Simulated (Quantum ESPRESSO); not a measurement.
# Do energy and pressure agree? Two volumes of LiF (I4mm, 2 atoms in the cell)

```xyz
2
Lattice="0.0000 2.0210 2.0210 2.0210 0.0000 2.0210 2.0210 2.0210 0.0000" Properties=species:S:1:pos:R:3 pbc="T T T"
Li     0.0000     0.0000     0.0500
F      2.0210     2.0210     2.0210
```

Computed with PBE, SSSP 1.1.2 efficiency (PBE) pseudopotentials (plane waves; Quantum ESPRESSO 7.5).

Settings: ecutwfc = 96 Ry; ecutrho = 768 Ry; occupations = smearing; smearing = fd; degauss = 0.0036749 Ry; potentials = {Li: li_pbe_v1.4.uspp.F.UPF, F: f_pbe_v1.4.uspp.F.UPF}; K_POINTS = automatic 8 8 8 0 0 0; conv_thr = 1e-09 Ry; mixing_beta = 0.3. This cutoff ends a ladder whose last two steps agree within 1 meV/atom.

The second cell is the first with its lattice scaled by 0.98, at the same fractional positions.

The starting cell has typed, rounded lattice constants, without a prior relaxation at this level. Its lattice was rescaled by up to half a per cent. One atom was moved a little off its site on purpose.

| cell | volume (Å³/atom) | pressure (GPa) | F less the first cell's (meV/atom) |
|---|---|---|---|
| first | 8.2552 | 1.32 | 0.00 |
| second | 7.7697 | 6.30 | ? |

Problem. Estimate the energy of the second cell from the pressures, and the bulk modulus between the two volumes.

Solution. With P = −dF/dV, the trapezoid gives ΔF ≈ −(P₁ + P₂)/2 · ΔV = −(3.810 GPa) · (-0.4855 Å³) = 11.55 meV/atom (1 eV/Å³ = 160.22 GPa). The modulus at fixed fractional positions is B = −ΔP/Δln V = 82 GPa, a mean over the interval; zero pressure lies outside it, so this is not the modulus at equilibrium. P(V) is curved, so the trapezoid lies high by about |ΔV|³·B·(1 + B′)/(12·V̄²) = 0.38 meV/atom for an assumed B′ = 4, which leaves 11.17 meV/atom. The runs gave 11.21 meV/atom, a miss of 0.04 meV/atom. Cases were kept where this miss is small, so the page shows the method and is no test of it.

Left out of this page: 15 runs of the series outside the window shown, repeating another row's setting, or not comparable.
